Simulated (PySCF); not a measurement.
Gas-phase reaction: 5 CH₂F ⇌ C₂F₅ + C₃H₆ (cyclic) + 2 H₂

Method: PySCF energies plus ideal-gas RRHO corrections (1 bar). † marks an energy on the PBE0/def2-TZVP geometry and frequencies; other levels use their own. 6-31G* has spherical d functions here. Open shells (unrestricted): CH₂F (multiplicity 2), C₂F₅ (multiplicity 2); the rest are closed-shell singlets. CH₂F, C₂F₅: computed as isolated molecules; such fragments, hydroxides, amides, oligomers or adducts are transient or little studied in the gas. The harmonic model lacks anharmonicity and excited electronic states, which grow with temperature; levels with a mode under 35 cm⁻¹ are left out. Internal rotation in C₂F₅ is treated as a harmonic vibration of one conformer, which makes the entropy rough.

```json
[
 {"level": "HF/6-31G*", "ΔE electronic, kJ": "-482", "ΔH°(298 K), kJ": "-483", "ΔS°(298 K), J/K": "-338", "ΔG°(1200 K), kJ": "-96"},
 {"level": "M06-2X/def2-TZVP†", "ΔE electronic, kJ": "-712", "ΔH°(298 K), kJ": "-710", "ΔS°(298 K), J/K": "-342", "ΔG°(1200 K), kJ": "-314"},
 {"level": "PBE/def2-SVP", "ΔE electronic, kJ": "-730", "ΔH°(298 K), kJ": "-729", "ΔS°(298 K), J/K": "-339", "ΔG°(1200 K), kJ": "-339"},
 {"level": "PBE0/def2-SVP†", "ΔE electronic, kJ": "-711", "ΔH°(298 K), kJ": "-709", "ΔS°(298 K), J/K": "-342", "ΔG°(1200 K), kJ": "-313"},
 {"level": "LDA/def2-TZVP†", "ΔE electronic, kJ": "-834", "ΔH°(298 K), kJ": "-832", "ΔS°(298 K), J/K": "-342", "ΔG°(1200 K), kJ": "-436"},
 {"level": "ωB97X-V/def2-TZVP†", "ΔE electronic, kJ": "-700", "ΔH°(298 K), kJ": "-697", "ΔS°(298 K), J/K": "-342", "ΔG°(1200 K), kJ": "-302"}
]
```
ΔH° is lowest at LDA/def2-TZVP† and highest at HF/6-31G*. No reference value is set beside these.
